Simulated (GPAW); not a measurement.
**Input and output of a self-consistent single point for BC7 (P1, 8 atoms in the cell) (GPAW)**

Level of theory: PBEsol, GPAW PAW datasets PBEsol (made by gpaw-setup) (plane waves; GPAW 25.7.0).

This input was run:

```python
from ase import Atoms
from ase.units import GPa
from gpaw import GPAW

atoms = Atoms(['B', 'C', 'C', 'C', 'C', 'C', 'C', 'C'],
              cell=[[2.535820, 0.000000, 0.000000],
                    [-1.267910, 2.196085, 0.000000],
                    [0.000000, 0.000000, 8.522270]],
              scaled_positions=[[0.003966, -0.003426, 0.322153],
                                [0.002850, 0.001476, 0.511078],
                                [0.333524, 0.659322, -0.002476],
                                [0.343128, 0.675000, 0.819519],
                                [0.664441, 0.338405, 0.753491],
                                [0.642384, 0.316438, 0.572649],
                                [0.673937, 0.328188, 0.065967],
                                [0.669104, 0.351264, 0.240090]],
              pbc=True)

calc = GPAW(mode={'name': 'pw', 'ecut': 950},
            xc='PBEsol',
            kpts={'size': (10, 10, 3), 'gamma': True},
            occupations={'name': 'methfessel-paxton', 'width': 0.2, 'order': 0},
            nbands=-12,
            convergence={'density': 1e-05, 'energy': 1e-05},
            symmetry={'symmorphic': False, 'tolerance': 0.0005},
            maxiter=100,
            txt='-')

atoms.calc = calc

energy = atoms.get_potential_energy()
print('Energy (eV):', round(energy, 6))
forces = atoms.get_forces()
print('Forces (eV/Ang):')
print(forces.round(5))
stress = atoms.get_stress()
print('Stress (GPa, Voigt):', (stress / GPa).round(4))
```

Output, abridged:

```
Input parameters:
  convergence: {density: 1e-05,
                energy: 1e-05}
  kpts: {gamma: True,
         size: (10, 10, 3)}
  maxiter: 100
  mode: {ecut: 950,
         name: pw}
  nbands: -12
  occupations: {name: methfessel-paxton,
                order: 0,
                width: 0.2}
  symmetry: {symmorphic: False,
             tolerance: 0.0005}
  xc: PBEsol

species:
  B:
    name: Boron
    Z: 5.0
    valence: 3
    core: 2
    charge: 0.0
    file: B.PBEsol.gz

    # Using partial waves for B as LCAO basis

  C:
    name: Carbon
    Z: 6.0
    valence: 4
    core: 2
    charge: 0.0
    file: C.PBEsol.gz

    # Using partial waves for C as LCAO basis

Reference energy: -7826.591103  # eV

Spin-paired calculation

Convergence criteria:
 Maximum [total energy] change in last 3 cyles: 1e-05 eV / valence electron
 Maximum integral of absolute [dens]ity change: 1e-05 electrons / valence electron
 Maximum integral of absolute [eigenst]ate change: 4e-08 eV^2 / valence electron
 Maximum number of scf [iter]ations: 100

Symmetries present (total): 1
Symmetries with fractional translations: 0
300 k-points: 10 x 10 x 3 Monkhorst-Pack grid + [1/20,1/20,0.000000]
152 k-points in the irreducible part of the Brillouin zone
       k-points in crystal coordinates                weights
   0:     0.00000000    0.00000000    0.00000000          1/300
   1:     0.00000000    0.00000000    0.33333333          2/300
   2:     0.00000000    0.10000000   -0.33333333          2/300
   [... 7 lines left out ...]
          ...
 151:     0.50000000    0.50000000    0.33333333          2/300

Wave functions: Plane wave expansion
  Cutoff energy: 950.000 eV
  Number of coefficients (min, max): 3132, 3181
  Pulay-stress correction: 0.000000 eV/Ang^3 (de/decut=0.000000)

Occupation numbers: Methfessel-Paxton:
  width: 0.2000  # eV
  order: 0

Eigensolver

Densities:
  Coarse grid: 20*20*63 grid
  Fine grid: 40*40*126 grid
  Total Charge: 0.000000

Density mixing:
  Method: separate
  Backend: pulay
  Linear mixing parameter: 0.05
  old densities: 5
  Damping of long wavelength oscillations: 50

Hamiltonian:
  XC and Coulomb potentials evaluated on a 40*40*126 grid
  External potential:
    NoExternalPotential

XC parameters: PBEsol with 2 nearest neighbor stencil

Number of atoms: 8
Number of atomic orbitals: 32
Number of bands in calculation: 27
Number of valence electrons: 31
Bands to converge: occupied

Density initialized from atomic densities
  27 bands from LCAO basis set

Atomic positions and initial magnetic moments

Positions:
   0 B      0.014401   -0.007524    2.745475    ( 0.0000,  0.0000,  0.0000)
   1 C      0.005356    0.003241    4.355545    ( 0.0000,  0.0000,  0.0000)
   2 C      0.009796    1.447927   -0.021101    ( 0.0000,  0.0000,  0.0000)
   3 C      0.014272    1.482357    6.984162    ( 0.0000,  0.0000,  0.0000)
   4 C      1.255836    0.743166    6.421454    ( 0.0000,  0.0000,  0.0000)
   5 C      1.227755    0.694925    4.880269    ( 0.0000,  0.0000,  0.0000)
   6 C      1.292870    0.720729    0.562189    ( 0.0000,  0.0000,  0.0000)
   7 C      1.251356    0.771406    2.046112    ( 0.0000,  0.0000,  0.0000)

Unit cell:
           periodic     x           y           z      points  spacing
  1. axis:    yes    2.535820    0.000000    0.000000    20     0.1098
  2. axis:    yes   -1.267910    2.196085    0.000000    20     0.1098
  3. axis:    yes    0.000000    0.000000    8.522270    63     0.1353

  Lengths:   2.535820   2.535820   8.522270
  Angles:   90.000000  90.000000 119.999995

Effective grid spacing dv^(1/3) = 0.1235

     iter     time        total  log10-change:
                         energy   eigst   dens
iter:   1 --:--:--   -75.741685
iter:   2 --:--:--   -75.287605   -1.88  -0.84
iter:   3 --:--:--   -74.260391   -1.57  -0.87
iter:   4 --:--:--   -73.635671   -1.46  -1.02
iter:   5 --:--:--   -73.494288   -2.08  -1.42
iter:   6 --:--:--   -73.460173   -2.40  -1.73
   [... 2 lines left out ...]
iter:   9 --:--:--   -73.450150   -3.17  -2.20
iter:  10 --:--:--   -73.447673   -4.29  -2.36
iter:  11 --:--:--   -73.446455   -3.49  -2.45
iter:  12 --:--:--   -73.446076   -4.97  -2.97
iter:  13 --:--:--   -73.446056   -5.87  -3.31
iter:  14 --:--:--   -73.446046c  -6.32  -3.38
iter:  15 --:--:--   -73.446033c  -6.03  -3.41
iter:  16 --:--:--   -73.446029c  -6.78  -3.52
iter:  17 --:--:--   -73.446022c  -6.70  -3.63
iter:  18 --:--:--   -73.446021c  -7.04  -3.82
iter:  19 --:--:--   -73.446021c  -8.10c -3.89
iter:  20 --:--:--   -73.446021c  -6.99  -3.93
iter:  21 --:--:--   -73.446021c  -8.13c -4.13
iter:  22 --:--:--   -73.446021c  -7.37  -4.20
iter:  23 --:--:--   -73.446021c  -8.55c -4.40
iter:  24 --:--:--   -73.446021c  -8.39c -4.49
iter:  25 --:--:--   -73.446021c  -8.69c -4.89
iter:  26 --:--:--   -73.446020c  -9.74c -5.15c

Converged after 26 iterations.

Dipole moment: (1.497485, -1.002313, -2.363171) |e|*Ang

Energy contributions relative to reference atoms: (reference = -7826.591103)

Kinetic:        +62.709970
Potential:      -59.179845
External:        +0.000000
XC:             -77.115345
Entropy (-ST):   -0.021551
Local:           +0.149975
SIC:             +0.000000
--------------------------
Free energy:    -73.456796
Extrapolated:   -73.446020

Showing only first 2 kpts
 Kpt  Band  Eigenvalues  Occupancy
  0    13     10.87071    0.01356
  0    14     12.79462    0.00000
  0    15     13.41765    0.00000
  0    16     16.49433    0.00000

  1    13     11.06646    0.00012
  1    14     12.62368    0.00000
  1    15     13.28431    0.00000
  1    16     16.76127    0.00000

Fermi level: 10.52159

No gap
No difference between direct/indirect transitions
Energy (eV): -73.44602

Forces in eV/Ang:
  0 B    -0.16410    0.34695    0.11728
  1 C    -1.15091   -0.79919    0.02006
  2 C     0.29105    0.37181    1.53931
  3 C    -0.65297   -0.43783   -1.51900
  4 C     0.46769   -0.03873    0.76667
  5 C     1.38831    1.09684    0.41121
  6 C    -0.51921    0.09046   -0.92161
  7 C     0.34000   -0.63035   -0.41373

Stress tensor:
     0.042705    -0.008810    -0.003086
    -0.008810     0.030954     0.000090
    -0.003086     0.000090     0.036490
Stress (GPa, Voigt): [ 6.8422  4.9594  5.8464  0.0144 -0.4944 -1.4115]
```

The run converged in 26 iterations. GPAW prints stress with tension positive.

At such cutoffs GPAW's stress carries a finite-basis (Pulay) error, which enters relaxed cells too; its log prints stress with tension positive.

The starting cell comes from a database of computed structures (which also holds hypothetical and non-ambient phases and stackings), without a prior relaxation at this level. Its atoms were displaced at random from the sites of space group no. 156. Forces in this geometry exceed 1 eV/Å.

Cost on one core of a shared machine: roughly 7 min.
